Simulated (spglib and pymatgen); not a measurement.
This cell was written in a non-standard basis with a shifted origin.

```
CELL_PARAMETERS angstrom
     -5.10325    -2.94636    -4.67141
      0.00000    11.78545     4.67141
      5.10325     8.83909     0.00000
ATOMIC_POSITIONS crystal
  Ba 0.56463 0.53983 0.88150
  Ba 0.23450 0.70970 0.88150
  Ba 0.23450 0.20970 0.55137
  Ba 0.89476 0.86996 0.22124
  Ba 0.89476 0.36996 0.55137
  Ba 0.56463 0.03983 0.22124
  O  0.04832 0.04108 0.87115
  O  0.04832 0.54108 0.71278
  O  0.70953 0.18473 0.40647
  O  0.41973 0.39493 0.69627
  O  0.56463 0.53983 0.40647
  O  0.24485 0.20249 0.06768
  O  0.40322 0.36086 0.23159
  O  0.72604 0.21880 0.87115
  O  0.24485 0.70249 0.38996
  O  0.40322 0.86086 0.06768
  O  0.70953 0.68473 0.55137
  O  0.56463 0.03983 0.69627
  O  0.08094 0.03858 0.38996
  O  0.72604 0.71880 0.03506
  O  0.88441 0.87717 0.71278
  O  0.88441 0.37717 0.03506
  O  0.41973 0.89493 0.55137
  O  0.08094 0.53858 0.23159
  W  0.77475 0.43477 0.76149
  W  0.35451 0.14489 0.34125
  W  0.77475 0.93477 0.76149
  W  0.35451 0.64489 0.34125
```

Task: Reduce this cell to its standard setting and name the space group.

Result: Trigonal, point group -3m, Pearson symbol hR28; the primitive cell holds 28 atoms. Sites, in one of the equivalent choices of origin:

Space group R-3c, hexagonal axes (No. 167); a = b = 10.2065 Å, c = 14.0142 Å, α = β = 90.00°, γ = 120.00°

```csv
atom,site,symmetry,x,y,z
Ba,18e,.2,0.3301,0.3301,0.7500
W,12c,3.,0.0000,0.0000,0.1449
O,36f,1,0.1621,0.0018,0.0892
O,18e,.2,0.1449,0.1449,0.2500
```

Coordinates from mp-18867 of the Materials Project (computed, not measured). By spglib and pymatgen, symprec 0.01 Å.
